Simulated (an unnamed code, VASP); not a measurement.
**H2C7 (armchair C ribbon N=7 H edges): VASP beside the unnamed code**

Aim: how closely do two programs agree when they are given the same cell, functional and k mesh? The cell is taken from a series of runs on this material, whose earlier steps may have relaxed, scaled, displaced or heated it; both programs get it as it stands.

Calculated with the unnamed code; plane waves, with VASP 6.6.1 beside it; PBE.

### 1. Set-up

The cell holds 18 atoms: 14 C and 4 H. Cell: a = 16.232 Å, b = 7.000 Å, c = 4.300 Å, α = 90.0°, β = 90.0°, γ = 90.0°. Vacuum lies along a and b. The structure's axis is c.

### 2. VASP: single point, PBE

With cell and atoms fixed, the geometry can't cause a difference; cores, projectors, grids and the points listed under the comparison can.

Lines of VASP's logs that name or quote its potential files are left out.

Contents of INCAR:

```
SYSTEM = H2C7
PREC = Accurate
ENCUT = 520
EDIFF = 1E-06
NELM = 120
ISMEAR = -1
SIGMA = 0.05
LREAL = .FALSE.
ALGO = Normal
GGA = PE
NBANDS = 48
LORBIT = 11
LWAVE = .FALSE.
LCHARG = .FALSE.
ISIF = 2
LASPH = .TRUE.
GGA_COMPAT = .FALSE.
EFERMI = MIDGAP
KPAR = 8
```

Contents of POSCAR:

```
H2C7
1.0
   16.2320000000      0.0000000000      0.0000000000
    0.0000000000      7.0000000000      0.0000000000
    0.0000000000      0.0000000000      4.2998212299
C H
14 4
Direct
    0.2738441300      0.5000000000      0.0073670560
    0.4238355950      0.5000000000      0.9997432750
    0.5761644050      0.5000000000      0.9997432750
    0.7261558700      0.5000000000      0.0073670560
    0.2738441300      0.5000000000      0.3259662770
    0.4238355950      0.5000000000      0.3335900580
    0.5761644050      0.5000000000      0.3335900580
    0.7261558700      0.5000000000      0.3259662770
    0.3481098420      0.5000000000      0.4991451405
    0.5000000000      0.5000000000      0.5013468880
    0.6518901580      0.5000000000      0.4991451405
    0.3481098420      0.5000000000      0.8341881925
    0.5000000000      0.5000000000      0.8319864450
    0.6518901580      0.5000000000      0.8341881925
    0.2148107760      0.5000000000      0.4456137350
    0.7851892240      0.5000000000      0.4456137350
    0.2148107760      0.5000000000      0.8877195980
    0.7851892240      0.5000000000      0.8877195980
```

Contents of KPOINTS:

```
Automatic mesh
0
Gamma
1 1 19
0 0 0
```

The projector-augmented-wave data sets are C and H (PBE family, release 64).

Started as:

```
mpirun -np 16 vasp_std
```

Numbers of over 12 decimals in the logs are rounded to 6 here.

The log of the run:

```text
[banner, memory and clock lines left out]
running   16 mpi-ranks, on    1 nodes
 distrk:  each k-point on    2 cores,    8 groups
 distr:  one band on    1 cores,    2 groups

 POSCAR found type information on POSCAR C H
 POSCAR found :  2 types and      18 ions
|                                                                             |
|           W    W    AA    RRRRR   N    N  II  N    N   GGGG   !!!           |
|           W    W   A  A   R    R  NN   N  II  NN   N  G    G  !!!           |
|           W    W  A    A  R    R  N N  N  II  N N  N  G       !!!           |
|           W WW W  AAAAAA  RRRRR   N  N N  II  N  N N  G  GGG   !            |
|           WW  WW  A    A  R   R   N   NN  II  N   NN  G    G                |
|           W    W  A    A  R    R  N    N  II  N    N   GGGG   !!!           |
|                                                                             |
|     For optimal performance we recommend to set                             |
|       NCORE = 2 up to number-of-cores-per-socket                            |
|     NCORE specifies how many cores store one orbital (NPAR=cpu/NCORE).      |
|     This setting can greatly improve the performance of VASP for DFT.       |
|     The default, NCORE=1 might be grossly inefficient on modern             |
|     multi-core architectures or massively parallel machines. Do your        |
|     Unfortunately you need to use the default for GW and RPA                |
|     calculations (for HF NCORE is supported but not extensively tested      |
|     yet).                                                                   |
|                                                                             |

|                                                                             |
|               ----> ADVICE to this user running VASP <----                  |
|                                                                             |
|     You have a (more or less) 'large supercell' and for larger cells it     |
|     might be more efficient to use real-space projection operators.         |
|     Therefore, try LREAL= Auto in the INCAR file.                           |
|     Mind: For very accurate calculation, you might also keep the            |
|     reciprocal projection scheme (i.e. LREAL=.FALSE.).                      |
|                                                                             |

 LDA part: xc-table for (Slater+PW92), standard interpolation
 POSCAR, INCAR and KPOINTS ok, starting setup
 FFT: planning ... GRIDC
 FFT: planning ... GRID_SOFT
 FFT: planning ... GRID
 WAVECAR not read
 entering main loop
       N       E                     dE             d eps       ncg     rms          rms(c)
DAV:   1     0.439350430354E+03    0.43935E+03   -0.23351E+04   968   0.974E+02
DAV:   2    -0.809219426991E+02   -0.52027E+03   -0.49095E+03  1360   0.235E+02
DAV:   3    -0.151857999247E+03   -0.70936E+02   -0.70539E+02  1176   0.902E+01
DAV:   4    -0.153949722639E+03   -0.20917E+01   -0.20853E+01  1248   0.193E+01
DAV:   5    -0.154007211313E+03   -0.57489E-01   -0.57436E-01  1416   0.288E+00    0.182E+01
DAV:   6    -0.145489614896E+03    0.85176E+01   -0.91856E+00  1200   0.107E+01    0.103E+01
DAV:   7    -0.142544534010E+03    0.29451E+01   -0.85874E+00  1192   0.102E+01    0.332E+00
DAV:   8    -0.142450810551E+03    0.93723E-01   -0.38373E-01  1304   0.241E+00    0.928E-01
DAV:   9    -0.142426643480E+03    0.24167E-01   -0.38168E-02  1176   0.986E-01    0.291E-01
DAV:  10    -0.142426894694E+03   -0.25121E-03   -0.13128E-02  1160   0.452E-01    0.161E-01
DAV:  11    -0.142430648038E+03   -0.37533E-02   -0.36939E-03  1200   0.300E-01    0.896E-02
DAV:  12    -0.142434614232E+03   -0.39662E-02   -0.40920E-03  1056   0.214E-01    0.392E-02
DAV:  13    -0.142436190707E+03   -0.15765E-02   -0.21628E-04  1192   0.691E-02    0.198E-02
DAV:  14    -0.142437940542E+03   -0.17498E-02   -0.91164E-05  1144   0.418E-02    0.124E-02
DAV:  15    -0.142438927027E+03   -0.98648E-03   -0.69479E-05  1168   0.300E-02    0.745E-03
DAV:  16    -0.142439271711E+03   -0.34468E-03   -0.45155E-05  1128   0.205E-02    0.365E-03
DAV:  17    -0.142439336854E+03   -0.65144E-04   -0.59158E-06  1032   0.937E-03    0.235E-03
DAV:  18    -0.142439353458E+03   -0.16604E-04   -0.17947E-06   952   0.564E-03    0.970E-04
DAV:  19    -0.142439358363E+03   -0.49047E-05   -0.46094E-07   912   0.246E-03    0.352E-04
DAV:  20    -0.142439359885E+03   -0.15227E-05   -0.11927E-07   832   0.110E-03    0.129E-04
DAV:  21    -0.142439360919E+03   -0.10339E-05   -0.86895E-08   824   0.780E-04    0.548E-05
DAV:  22    -0.142439361097E+03   -0.17816E-06   -0.19750E-08   760   0.415E-04
   1 F= -.14243936E+03 E0= -.14243936E+03  d E =-.474528E-07
```

Parts of OUTCAR (step 2):

```text
ion  position               nearest neighbor table
   1  0.274  0.500  0.007-  17 1.09   5 1.37  12 1.42
   2  0.424  0.500  1.000-  12 1.42  13 1.43   6 1.44
   3  0.576  0.500  1.000-  14 1.42  13 1.43   7 1.44
   4  0.726  0.500  0.007-  18 1.09   8 1.37  14 1.42
   5  0.274  0.500  0.326-  15 1.09   1 1.37   9 1.42
   6  0.424  0.500  0.334-   9 1.42  10 1.43   2 1.44
   7  0.576  0.500  0.334-  11 1.42  10 1.43   3 1.44
   8  0.726  0.500  0.326-  16 1.09   4 1.37  11 1.42
   9  0.348  0.500  0.499-   5 1.42   6 1.42  12 1.44
  10  0.500  0.500  0.501-  13 1.42   7 1.43   6 1.43
  11  0.652  0.500  0.499-   8 1.42   7 1.42  14 1.44
  12  0.348  0.500  0.834-   1 1.42   2 1.42   9 1.44
  13  0.500  0.500  0.832-  10 1.42   3 1.43   2 1.43
  14  0.652  0.500  0.834-   4 1.42   3 1.42  11 1.44
  15  0.215  0.500  0.446-   5 1.09
  16  0.785  0.500  0.446-   8 1.09
  17  0.215  0.500  0.888-   1 1.09
  18  0.785  0.500  0.888-   4 1.09

  LATTYP: Found a simple orthorhombic cell.
 ALAT       =     4.2998212299
 B/A-ratio  =     1.6279746589
 C/A-ratio  =     3.7750406661

 Subroutine GETGRP returns: Found  8 space group operations
 (whereof  4 operations were pure point group operations)

The static configuration has the point symmetry C_2v.
 The point group associated with its full space group is D_2h.

 Found     10 irreducible k-points:

   k-points           NKPTS =     10   k-points in BZ     NKDIM =     10   number of bands    NBANDS=     48

   dimension x,y,z NGX =   126 NGY =   54 NGZ =   32
   dimension x,y,z NGXF=   252 NGYF=  108 NGZF=   64

   ENCUT  =  520.0 eV  38.22 Ry    6.18 a.u.  30.18 13.02  7.99*2*pi/ulx,y,z

   NELECT =      60.0000    total number of electrons

 k-points in reciprocal lattice and weights: Automatic mesh
   0.00000000  0.00000000  0.00000000       0.053
   0.00000000  0.00000000  0.05263158       0.105
   0.00000000  0.00000000  0.10526316       0.105
   0.00000000  0.00000000  0.15789474       0.105
   0.00000000  0.00000000  0.21052632       0.105
   0.00000000  0.00000000  0.26315789       0.105
   0.00000000  0.00000000  0.31578947       0.105
   0.00000000  0.00000000  0.36842105       0.105
   0.00000000  0.00000000  0.42105263       0.105
   0.00000000  0.00000000  0.47368421       0.105

 average (electrostatic) potential at core
       1 -56.6616       2 -56.9689       3 -56.9689       4 -56.6616       5 -56.6616
       6 -56.9689       7 -56.9689       8 -56.6616       9 -56.9372      10 -56.9753
      11 -56.9372      12 -56.9372      13 -56.9753      14 -56.9372      15 -40.1125
      16 -40.1125      17 -40.1125      18 -40.1125

 E-fermi :  -1.5540

 k-point     1 :       0.0000    0.0000    0.0000
  band No.  band energies     occupation
    ...
     26      -4.8485      2.00000
     27      -4.3500      2.00000
     28      -3.5447      2.00000
     29      -2.5148      2.00000
     30      -2.3348      2.00000
     31      -0.7624      0.00000
     32      -0.6811      0.00000
     33       0.0094      0.00000
     34       1.1105      0.00000
     35       1.4588      0.00000
    ...

 k-point     2 :       0.0000    0.0000    0.0526
  band No.  band energies     occupation
    ...
     26      -4.8844      2.00000
     27      -4.3421      2.00000
     28      -3.6531      2.00000
     29      -2.6635      2.00000
     30      -2.4014      2.00000
     31      -0.7095      0.00000
     32      -0.5268      0.00000
     33       0.1384      0.00000
     34       1.1320      0.00000
     35       1.4235      0.00000
    ...

 k-point     3 :       0.0000    0.0000    0.1053
  band No.  band energies     occupation
    ...
     26      -4.9889      2.00000
     27      -4.3194      2.00000
     28      -3.9386      2.00000
     29      -3.0123      2.00000
     30      -2.5797      2.00000
     31      -0.5700      0.00000
     32      -0.1613      0.00000
     33       0.4853      0.00000
     34       1.1966      0.00000
     35       1.3232      0.00000
    ...

  Total        0.4519245      0.2351651      0.5404839      0.0000000      0.0000000      0.0000000
  in kB        1.4820267      0.7711927      1.7724455      0.0000000      0.0000000      0.0000000
  external PRESSURE =       1.3418883 kB  Pullay stress =       0.0000000 kB

  energy-cutoff  :      520.00
  volume of cell :      488.56
      direct lattice vectors                 reciprocal lattice vectors
    16.232000000  0.000000000  0.000000000     0.061606703  0.000000000  0.000000000
     0.000000000  7.000000000  0.000000000     0.000000000  0.142857143  0.000000000
     0.000000000  0.000000000  4.299821230     0.000000000  0.000000000  0.232567808

 POSITION                                       TOTAL-FORCE (eV/Angst)
 -----------------------------------------------------------------------------------
      4.44504      3.50000      0.03168        -0.022985     -0.000000     -0.018320
      6.87970      3.50000      4.29872         0.003079      0.000000      0.001253
      9.35230      3.50000      4.29872        -0.003079      0.000000      0.001253
     11.78696      3.50000      0.03168         0.022985     -0.000000     -0.018320
      4.44504      3.50000      1.40160        -0.022985      0.000000      0.018320
      6.87970      3.50000      1.43438         0.003079     -0.000000     -0.001253
      9.35230      3.50000      1.43438        -0.003079     -0.000000     -0.001253
     11.78696      3.50000      1.40160         0.022985     -0.000000      0.018320
      5.65052      3.50000      2.14623        -0.001756     -0.000000      0.008818
      8.11600      3.50000      2.15570        -0.000000     -0.000000     -0.000719
     10.58148      3.50000      2.14623         0.001756     -0.000000      0.008818
      5.65052      3.50000      3.58686        -0.001756     -0.000000     -0.008818
      8.11600      3.50000      3.57739        -0.000000     -0.000000      0.000719
     10.58148      3.50000      3.58686         0.001756     -0.000000     -0.008818
      3.48681      3.50000      1.91606        -0.014883     -0.000000      0.007294
     12.74519      3.50000      1.91606         0.014883     -0.000000      0.007294
      3.48681      3.50000      3.81704        -0.014883      0.000000     -0.007294
     12.74519      3.50000      3.81704         0.014883      0.000000     -0.007294
 -----------------------------------------------------------------------------------
    total drift:                                0.000000      0.000000      0.000074

  FREE ENERGIE OF THE ION-ELECTRON SYSTEM (eV)
  ---------------------------------------------------
  free  energy   TOTEN  =      -142.4393610973 eV

  energy  without entropy=     -142.4393610499  energy(sigma->0) =     -142.43936107

 total charge
# of ion       s       p       d       tot
------------------------------------------
    1        0.870   1.783   0.000   2.654
    2        0.861   1.775   0.000   2.636
    3        0.861   1.775   0.000   2.636
    4        0.870   1.783   0.000   2.654
    5        0.870   1.783   0.000   2.654
    6        0.861   1.775   0.000   2.636
    7        0.861   1.775   0.000   2.636
    8        0.870   1.783   0.000   2.654
    9        0.862   1.777   0.000   2.639
   10        0.861   1.777   0.000   2.638
   11        0.862   1.777   0.000   2.639
   12        0.862   1.777   0.000   2.639
   13        0.861   1.777   0.000   2.638
   14        0.862   1.777   0.000   2.639
   15        0.652   0.047   0.000   0.699
   16        0.652   0.047   0.000   0.699
   17        0.652   0.047   0.000   0.699
   18        0.652   0.047   0.000   0.699
--------------------------------------------------
tot         14.699  25.087   0.000  39.786

[... 3 further parts left out ...]
```

[end of part 1 of 2]

[Lines on the potential files, build, host, timing and source positions are cut from VASP's logs without a mark.]

[Logs are printed without paths, hosts, clocks, repeated set-up lines and the standing remarks that a program may print on its own settings, such as how far it seeks lower states.]

[Hosts, paths, dates, database ids (printed as entryN), source tags and the programs' standing remarks are cut or masked in the printed files.]

[VASP runs that did not converge can be left out without a line of their own.]
